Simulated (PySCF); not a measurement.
Cl2GeH, charge +1, multiplicity 1. Atoms are numbered in the order given.

```xyz
4

Cl     0.0000    -1.7430     0.5432
Ge     0.0000     0.0000    -0.5138
Cl     0.0000     1.7430     0.5432
H      0.0000     0.0000    -2.0284
```
Charge +1, spin multiplicity 1.

Geometry: ωB97X-D3(BJ)/def2-TZVP. The spin state was assumed, not searched. The isomer is the one that the SMILES or the coordinates give; other isomers of the formula were not compared.

Level of theory: ωB97X-D3(BJ)/def2-TZVP (PySCF).

Frequencies are harmonic and unscaled.

Computed normal modes with their intensities:
```csv
mode,ν (cm⁻¹),IR (km/mol),moving atoms (share of kinetic energy)
1,159,6.8,"Cl 72 %, Ge 28 %"
2,480,3.3,H 90 %
3,503,18.3,"Cl 79 %, Ge 21 %"
4,561,93.4,"Cl 58 %, Ge 42 %"
5,699,39.2,H 98 %
6,2276,5.1,H 99 %
```
